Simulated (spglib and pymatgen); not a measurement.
# Na: one structure

```
CELL_PARAMETERS angstrom
      8.09723     0.00000     0.00000
      0.00000     4.52875     0.00000
      0.00000     0.00000     8.68231
ATOMIC_POSITIONS crystal
  Na 0.15607 0.25000 0.57976
  Na 0.84393 0.75000 0.42024
  Na 0.34393 0.75000 0.07976
  Na 0.65607 0.25000 0.92024
  Na 0.02100 0.25000 0.16615
  Na 0.97900 0.75000 0.83385
  Na 0.47900 0.75000 0.66615
  Na 0.52100 0.25000 0.33385
```

Write the same structure as an XYZ file.


```xyz
8
Lattice="8.0972 0.0000 0.0000 0.0000 4.5287 0.0000 0.0000 0.0000 8.6823" Properties=species:S:1:pos:R:3 pbc="T T T"
Na     1.2637     1.1322     5.0337
Na     6.8335     3.3966     3.6487
Na     2.7849     3.3966     0.6925
Na     5.3123     1.1322     7.9898
Na     0.1700     1.1322     1.4426
Na     7.9272     3.3966     7.2397
Na     3.8786     3.3966     5.7837
Na     4.2187     1.1322     2.8986
```

Coordinates from mp-1079952 of the Materials Project (computed, not measured). Worked out with spglib and pymatgen to 0.01 Å.
